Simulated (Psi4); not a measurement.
Dimer: CH5NSe (SMILES C[Se]N) (first 8 atoms) with CH4 (SMILES C); geometry from B3LYP-D3(BJ)/def2-TZVP, rigid monomers moved along the line of their centres of mass till N3···H13 is 5.00 Å.
(charge 0, multiplicity 1):
```xyz
13

C     -1.515    -0.576    -0.869
Se    -1.016    -0.373     1.025
N      0.717    -1.039     1.047
H     -1.487    -1.624    -1.156
H     -2.534    -0.201    -0.962
H     -0.853     0.015    -1.499
H      0.741    -2.011     0.764
H      1.327    -0.496     0.448
C      0.556     0.224     6.762
H      0.297     1.257     6.533
H      1.109     0.187     7.700
H     -0.358    -0.363     6.856
H      1.164    -0.183     5.955
```

Calculation: SAPT0/aug-cc-pVDZ (Psi4).

Task: Give the four SAPT terms and the total, and say what mostly holds the pair together.

Result: electrostatics -0.01, exchange 0.00, induction -0.01, dispersion -0.10, total -0.11 kcal/mol; the largest attraction is dispersion.
